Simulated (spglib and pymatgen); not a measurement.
**Dy$_{3}$Zn$_{11}$: a form to analyse**

```yaml
crystal:
  lattice:
    - [-2.16806, 4.36546, 6.40608]
    - [2.16806, -4.36546, 6.40608]
    - [2.16806, 4.36546, -6.40608]
  atoms:
    - { symbol: Dy, position: [0.00000, 0.00000, 0.00000] }
    - { symbol: Dy, position: [0.70676, 0.70676, 0.00000] }
    - { symbol: Dy, position: [0.29324, 0.29324, 0.00000] }
    - { symbol: Zn, position: [0.50000, 0.00000, 0.50000] }
    - { symbol: Zn, position: [0.68288, 0.50000, 0.18288] }
    - { symbol: Zn, position: [0.31712, 0.50000, 0.81712] }
    - { symbol: Zn, position: [0.01728, 0.65745, 0.35983] }
    - { symbol: Zn, position: [0.98272, 0.34255, 0.64017] }
    - { symbol: Zn, position: [0.29762, 0.65745, 0.64017] }
    - { symbol: Zn, position: [0.70238, 0.34255, 0.35983] }
    - { symbol: Zn, position: [0.14339, 0.86077, 0.28262] }
    - { symbol: Zn, position: [0.85661, 0.13923, 0.71738] }
    - { symbol: Zn, position: [0.57815, 0.86077, 0.71738] }
    - { symbol: Zn, position: [0.42185, 0.13923, 0.28262] }
```

**Question.** Convert this structure to an XYZ file.

**Answer.** 
```xyz
14
Lattice="-2.1681 4.3655 6.4061 2.1681 -4.3655 6.4061 2.1681 4.3655 -6.4061" Properties=species:S:1:pos:R:3 pbc="T T T"
Dy     0.0000     0.0000     0.0000
Dy     0.0000     0.0000     9.0551
Dy     0.0000     0.0000     3.7570
Zn     0.0000     4.3655     0.0000
Zn     0.0000     1.5967     6.4061
Zn     2.1681     2.7687     0.0000
Zn     2.1681    -1.2238     2.0173
Zn     0.0000     5.5893     4.3888
Zn     2.1681     1.2238     2.0173
Zn     0.0000     3.1416     4.3888
Zn     2.1681    -1.8979     4.6222
Zn     0.0000     6.2634     1.7838
Zn     2.1681     1.8979     4.6222
Zn     0.0000     2.4675     1.7838
```

Coordinates from mp-1104161 of the Materials Project (computed, not measured). By spglib and pymatgen, symprec 0.01 Å.
